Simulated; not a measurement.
Planning a run of the program on Bi2Se3 (R-3m). The input:

```yaml
crystal:
  lattice:
    - [2.0956832629, 1.209943296, 9.9762290674]
    - [-2.0956832629, 1.209943296, 9.9762290674]
    - [0.0, -2.419886592, 9.9762290674]
  atoms:
    - { symbol: Bi, position: [0.398435, 0.398435, 0.398435] }
    - { symbol: Bi, position: [0.601565, 0.601565, 0.601565] }
    - { symbol: Se, position: [0.0, 0.0, 0.0] }
    - { symbol: Se, position: [0.215715, 0.215715, 0.215715] }
    - { symbol: Se, position: [0.784285, 0.784285, 0.784285] }
kpoints:
  mp_grid: { grid: [6, 6, 6] }
hamiltonian:
  xc: pbe
scf:
  occupations: { method: fixed }
gw:
  n_empty_bands: 487
  ecut_chi: 126
  qp_bands: [v2, c2]
  qp_kpoints: band_edges
  screening: { model: contour_deformation }
```

```sh
dft run input.yaml --threads 3 --pin off --max-ram 92160MiB --backend cuda --events-out ev --progress --plain --runs-dir out --devices 1 --max-vram 13GiB  # rebuilt from the run's record
```

Q: How long will it take on 1 × NVIDIA H100 80GB HBM3 (shared by 6 runs) with 3 threads of AMD EPYC 7R13 (Zen 3), shared host, and how much memory?

It took 8.2 min; on shared hardware allow 4.1 min to 16 min. Peak host memory was 3.7 GiB. The sizes that set the cost: 2901 plane waves a state, 32 irreducible k points, 526 bands summed, 475 plane waves in the screening and 7 SCF cycles.

The screening grows as filled bands × empty bands × pairs of k points, times the square of the screening basis for the matrix.

[Paths, hosts, dates, memory and timing lines, banners, echoed tables and standing remarks are left out of the program output.]

[Logs are printed without paths, hosts, clocks, repeated set-up lines and the standing remarks that a program may print on its own settings, such as how far it seeks lower states.]

[Runs of the session that timed out or met a known fault of the program may be left out.]

[Cells called generated may have been cut or substituted from an entry of the Crystallography Open Database or the Materials Project.]

[Hosts, paths, dates, database ids (printed as entryN), source tags and the programs' standing remarks are cut or masked in the printed files.]
